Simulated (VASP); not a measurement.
# TlRu with vdW-DF-cx: from relaxation to properties, part 5 of 5

What structure does TlRu take at this level, and what are its properties? The cell is invented: other elements were put on sites of a known structure type. It may not be a known or stable phase.

VASP 6.6.1; vdW-DF-cx; plane waves and PAW (Tl_d, Ru_pv); invented cell.

Still holding for the runs below: This run has no spin polarisation. Its electron count is odd, so without a moment it is a metal by construction. The k-mesh is coarse for a metal. Spin-orbit coupling is off here; with elements this heavy it splits and shifts levels by tenths of an eV or more.

So far. Step 7 (Vibrations at Γ (vdW-DF-cx)): The three acoustic modes lie within 0.1 cm⁻¹ of zero, and all others are real. By the characters of their eigenvectors the optical modes sort into (cm⁻¹) Raman active: E' 103; infrared active: E' 103, A2'' 223. The relaxed cell has a = 3.076, c = 4.329 Å (conventional setting).

### Step 10. Band structure (vdW-DF-cx), changed input

Levels along the symmetry lines show where the bands peak and cross; KPOINTS_OPT computes them in the converged potential. Some settings are moved from the usual, to see what they do.

Contents of INCAR:

```
SYSTEM = TlRu
PREC = Accurate
ENCUT = 400
EDIFF = 1E-06
NELM = 100
ISMEAR = 1
SIGMA = 0.2
LREAL = .FALSE.
ALGO = Normal
GGA = CX
AGGAC = 0
LUSE_VDW = .TRUE.
LASPH = .TRUE.
LORBIT = 11
LWAVE = .FALSE.
LCHARG = .FALSE.
NELMDL = -12
```

Contents of POSCAR:

```
TlRu
1.0
    3.0760099703      0.0000000000      0.0000000000
   -1.5380049852      2.6639027780      0.0000000000
    0.0000000000      0.0000000000      4.3294129684
Tl Ru
1 1
Direct
    0.0000000000      0.0000000000      0.5000000000
    0.6666666700      0.3333333300      0.0000000000
```

Contents of KPOINTS:

```
Automatic mesh
0
Gamma
8 8 5
0 0 0
```

Contents of KPOINTS_OPT:

```
Line mode
16
Line-mode
Reciprocal
  0.00000000   0.00000000   0.00000000 GAMMA
  0.50000000   0.00000000   0.00000000 M

  0.50000000   0.00000000   0.00000000 M
  0.33333333   0.33333333   0.00000000 K

  0.33333333   0.33333333   0.00000000 K
  0.00000000   0.00000000   0.00000000 GAMMA

  0.00000000   0.00000000   0.00000000 GAMMA
  0.00000000   0.00000000   0.50000000 A

  0.00000000   0.00000000   0.50000000 A
  0.50000000   0.00000000   0.50000000 L

  0.50000000   0.00000000   0.50000000 L
  0.33333333   0.33333333   0.50000000 H

  0.33333333   0.33333333   0.50000000 H
  0.00000000   0.00000000   0.50000000 A

  0.50000000   0.00000000   0.50000000 L
  0.50000000   0.00000000   0.00000000 M

  0.33333333   0.33333333   0.00000000 K
  0.33333333   0.33333333   0.50000000 H
```

PAW data sets: Tl_d and Ru_pv (PBE family, release 64).

Run with:

```sh
$ mpirun -np 1 vasp_std
```

What it wrote:

```text
[... set-up lines as in an earlier step ...]
 entering main loop
       N       E                     dE             d eps       ncg     rms          rms(c)
[... 4 cycles as in an earlier step ...]
DAV:   5    -0.502985276504E+01   -0.30550E-03   -0.30550E-03  1191   0.472E-01
DAV:   6    -0.502986117697E+01   -0.84119E-05   -0.84109E-05  1294   0.640E-02
DAV:   7    -0.502986130758E+01   -0.13061E-06   -0.13114E-06  1029   0.816E-03
DAV:   8    -0.502986131351E+01   -0.59244E-08   -0.51024E-08   641   0.149E-03
DAV:   9    -0.502986131406E+01   -0.54888E-09   -0.12528E-08   566   0.604E-04
DAV:  10    -0.502986131363E+01    0.42746E-09   -0.43662E-09   554   0.342E-04
DAV:  11    -0.502986131441E+01   -0.78035E-09   -0.15596E-09   540   0.195E-04
DAV:  12    -0.502986131501E+01   -0.59845E-09   -0.56320E-10   541   0.116E-04    0.127E+01
DAV:  13    -0.461390315441E+01    0.41596E+00   -0.16770E+00  1034   0.108E+01    0.620E+00
DAV:  14    -0.454602021765E+01    0.67883E-01   -0.64334E-01  1039   0.528E+00    0.432E+00
DAV:  15    -0.452228619125E+01    0.23734E-01   -0.17751E-01  1048   0.306E+00    0.933E-01
DAV:  16    -0.452001901891E+01    0.22672E-02   -0.11924E-02  1116   0.110E+00    0.943E-02
DAV:  17    -0.451997476964E+01    0.44249E-04   -0.24045E-04  1146   0.121E-01    0.449E-02
DAV:  18    -0.451997134635E+01    0.34233E-05   -0.26233E-05  1160   0.485E-02    0.652E-03
DAV:  19    -0.451997123040E+01    0.11596E-06   -0.11282E-06   741   0.884E-03
   1 F= -.45199712E+01 E0= -.45216395E+01  d E =0.500479E-02
 Start KPOINTS_OPT (optional k-point list driver)
k-point batch [1-30\144]
       N       E                     dE             ncg
DAV:   1     0.166415579316E+04   -0.19144E+05     1020
DAV:   2    -0.370452861907E+04   -0.53687E+04     1071
DAV:   3    -0.379487895328E+04   -0.90350E+02     1121
DAV:   4    -0.379564404804E+04   -0.76509E+00     1259
DAV:   5    -0.379565489778E+04   -0.10850E-01     1194
DAV:   6    -0.379565517787E+04   -0.28009E-03     1467
DAV:   7    -0.379565517901E+04   -0.11470E-05      951
DAV:   8    -0.379565517904E+04   -0.27542E-07      746
[...]
k-point batch [121-144\144]
       N       E                     dE             ncg
DAV:   1     0.749658874905E+04   -0.22575E+05      824
DAV:   2     0.322880880986E+04   -0.42678E+04      870
DAV:   3     0.314801330264E+04   -0.80796E+02      927
DAV:   4     0.314736993994E+04   -0.64336E+00      995
DAV:   5     0.314736081843E+04   -0.91215E-02      916
DAV:   6     0.314736043144E+04   -0.38699E-03     1139
DAV:   7     0.314736042932E+04   -0.21198E-05      710
DAV:   8     0.314736042920E+04   -0.11871E-06      558
```

Wall time 48 s (1 MPI rank of Intel Xeon Platinum 8488C (Sapphire Rapids), shared host); peak memory 0.26 GiB.

From OUTCAR (step 10):

```text
   NELECT =      27.0000    total number of electrons

 E-fermi :  10.2387

 k-point     1 :       0.0000    0.0000    0.0000
  band No.  band energies     occupation
    ...
     11       8.7651      2.00000
     12       8.7651      2.00000
     13       9.5288      2.00001
     14      10.1493      1.67899
     15      10.1493      1.67899
     16      15.1057      0.00000
     17      22.4725      0.00000

Total vdW correction in eV:      3.9624208

  Total       -0.0141605     -0.0141605      0.0064635      0.0000000      0.0000000      0.0000000
  in kB       -0.6395198     -0.6395198      0.2919066      0.0000000      0.0000000      0.0000000
  external PRESSURE =      -0.3290444 kB  Pullay stress =       0.0000000 kB

 POSITION                                       TOTAL-FORCE (eV/Angst)
 -----------------------------------------------------------------------------------
      0.00000      0.00000      2.16471        -0.000000      0.000000      0.000000
      1.53801      0.88797      0.00000         0.000000     -0.000000      0.000000
 -----------------------------------------------------------------------------------
    total drift:                               -0.000016      0.000009     -0.000000

  FREE ENERGIE OF THE ION-ELECTRON SYSTEM (eV)
  ---------------------------------------------------
  free  energy   TOTEN  =        -4.5199712304 eV

  energy  without entropy=       -4.5249760169  energy(sigma->0) =       -4.52163949

Total vdW correction in eV:      3.9624343

[... 15 parts as in an earlier step ...]

[... 2 further parts left out ...]
```

NELMDL acts on the way to self-consistency or on speed; a fully converged result doesn't depend on them, though slow mixing can meet EDIFF with the stress still off.

This step gave:

```yaml
scf_cycles: 19
pressure: -0.03290 GPa
```

Electronic bands along the path, in eV, zero at the Fermi level; # counts the bands kept:

| point | #2 | #3 | #4 | #5 | #6 | #7 |
| --- | --- | --- | --- | --- | --- | --- |
| Γ | -2.99 | -1.47 | -1.47 | -0.71 | -0.09 | -0.09 |
| 0.53 of the way | -2.49 | -2.43 | -1.63 | -0.37 | -0.15 | 3.61 |
| M | -4.13 | -2.89 | -2.40 | -0.19 | 0.86 | 2.20 |
| 0.47 of the way | -3.69 | -2.71 | -2.15 | -0.56 | 0.57 | 1.98 |
| K | -2.60 | -2.44 | -2.24 | -1.01 | 0.28 | 1.10 |
| 0.47 of the way | -2.49 | -2.29 | -1.83 | -0.33 | 0.00 | 4.07 |
| Γ | -2.99 | -1.47 | -1.47 | -0.71 | -0.09 | -0.09 |
| 0.53 of the way | -4.30 | -1.78 | -1.36 | -1.36 | -0.11 | -0.11 |
| A | -5.73 | -2.02 | -1.24 | -1.24 | -0.15 | -0.15 |
| 0.47 of the way | -4.23 | -1.88 | -1.18 | -0.62 | -0.55 | -0.41 |
| L | -3.45 | -2.85 | -1.08 | -0.79 | 0.70 | 0.88 |
| 0.53 of the way | -2.97 | -2.94 | -1.12 | -0.55 | -0.31 | 2.32 |
| H | -3.16 | -2.45 | -1.57 | -0.38 | 0.25 | 2.43 |
| 0.53 of the way | -3.80 | -1.97 | -1.16 | -0.91 | -0.53 | 0.02 |
| A | -5.73 | -2.02 | -1.24 | -1.24 | -0.15 | -0.15 |
| jump to L | -3.45 | -2.85 | -1.08 | -0.79 | 0.70 | 0.88 |
| 0.47 of the way | -4.28 | -2.71 | -1.24 | -0.72 | 0.87 | 0.95 |
| M | -4.13 | -2.89 | -2.40 | -0.19 | 0.86 | 2.20 |
| jump to K | -2.60 | -2.44 | -2.24 | -1.01 | 0.28 | 1.10 |
| 0.53 of the way | -2.76 | -2.42 | -1.81 | -1.45 | 1.19 | 1.75 |
| H | -3.16 | -2.45 | -1.57 | -0.38 | 0.25 | 2.43 |

Of the projections kept (Tl, Ru), the largest for each band there; the rest of the weight can lie on other orbitals:

| point | #2 | #3 | #4 | #5 | #6 | #7 |
| --- | --- | --- | --- | --- | --- | --- |
| Γ | Ru 0.92 | Ru 0.99 | Ru 0.99 | Tl 0.70 | Ru 0.99 | Ru 0.99 |
| M | Tl 0.74 | Ru 0.83 | Ru 0.89 | Ru 0.95 | Ru 1.00 | Ru 0.88 |
| K | Ru 0.61 | Ru 0.85 | Ru 0.77 | Ru 0.90 | Ru 0.79 | Ru 0.57 |
| Γ | Ru 0.92 | Ru 0.99 | Ru 0.99 | Tl 0.70 | Ru 0.99 | Ru 0.99 |
| A | Ru 0.67 | Ru 0.94 | Ru 0.98 | Ru 0.98 | Ru 0.97 | Ru 0.97 |
| L | Ru 0.92 | Tl 0.86 | Ru 0.93 | Ru 0.88 | Ru 0.74 | Ru 1.00 |

The electronic bands as a text plot (rows in eV, shown from -8.0 to 4.1 only):

```
    3.8 |    *           *
    3.3 |               *
    2.8 |   * *           *                     *
    2.3 |      ***     *                    ****                *
    1.8 |  *      **       *               *               * ***
    1.3 |           ***                          *        * *  *
    0.8 | *    ****         *            **       *     ****  * *
    0.3 |*    *    ******    *         ***    **        *   **
   -0.2 |*********      ************* * *  ******  *****   *
   -0.7 |*  *     **  **  *  **     *********    *****  ***     *
   -1.2 |***        **     *** ************ **     *******  ****
   -1.7 |******       **** **** **  *****     ***** ***   *    **
   -2.2 |   *  *******  ***       **     *        **   *   ******
   -2.7 |*** ************* ***            ********      ***** **
   -3.2 |      *   *          *         ********  *             *
   -3.7 |         *            *      **           *    *
   -4.2 |       **              *                        ****
   -4.7 |          ***               *              *        ***
   -5.2 |       ***   *          *  *      *****     *  ****    *
   -5.7 |                         **      *     *     **
   -6.2 |      *       *                 *
   -6.7 |                                        *
   -7.2 |                              **         *
   -7.7 |     *         *
         Γ      M    K       Γ    A       L   H       A|L  M|K  H
```

Against the sound run “Bands along the symmetry lines (vdW-DF-cx)”, the energy at zero smearing moves by +0.0 meV an atom, the pressure by +0.00 GPa and the Fermi level by +0.00 eV.

### Step 11. What came out

```
relaxed volume                            : 17.74 Å³/atom
relaxed conventional cell a, b, c         : 3.076, 3.076, 4.329 Å; angles 90.0, 90.0, 120.0°
space group after relaxing, within 0.02 Å : P-6m2 (No. 187)
band gap                                  : none, a metal
DOS at the Fermi level                    : 1.51 states/eV/cell
highest zone-centre mode                  : 223 cm⁻¹
shallowest level of the frozen cores      : Tl1 5p, 71.6 eV deep
largest field gradient Vzz                : -381.21 V/Å² on Tl1
```

With vdW-DF-cx, TlRu relaxes to 17.74 Å³/atom in space group P-6m2 (held by the symmetry of the run) and comes out as a metal. Bands along the symmetry lines (vdW-DF-cx): Of the bands kept, 2 cross the Fermi level on this path. Vibrations at Γ (vdW-DF-cx): The highest mode in this list at Γ, 222.6 cm⁻¹, has its largest share on Ru (67 % of the kinetic energy). Band structure (vdW-DF-cx), changed input: Of the bands kept, 2 cross the Fermi level on this path. Spin-orbit coupling is left out, and with elements this heavy it would split and shift bands near the Fermi level. The k-sampling is coarse for a metal, so the Fermi level, pressures and the shape of the cell carry errors. With an odd electron count and no spin the cell is a metal by construction. Modes at Γ alone can't show that the crystal is stable at other wave vectors. No search among competing phases was made. All values are for a static lattice at zero temperature.

[Lines on the potential files, build, host, timing and source positions are cut from VASP's logs without a mark.]

[Logs are printed without paths, hosts, clocks, repeated set-up lines and the standing remarks that a program may print on its own settings, such as how far it seeks lower states.]

[Hosts, paths, dates, database ids (printed as entryN), source tags and the programs' standing remarks are cut or masked in the printed files.]

[A measured line is paired with the nearest computed mode of its activity, which favours agreement.]

[In band tables of VASP the shares of atoms and orbitals are scaled to a sum of 1 inside the atoms' spheres.]
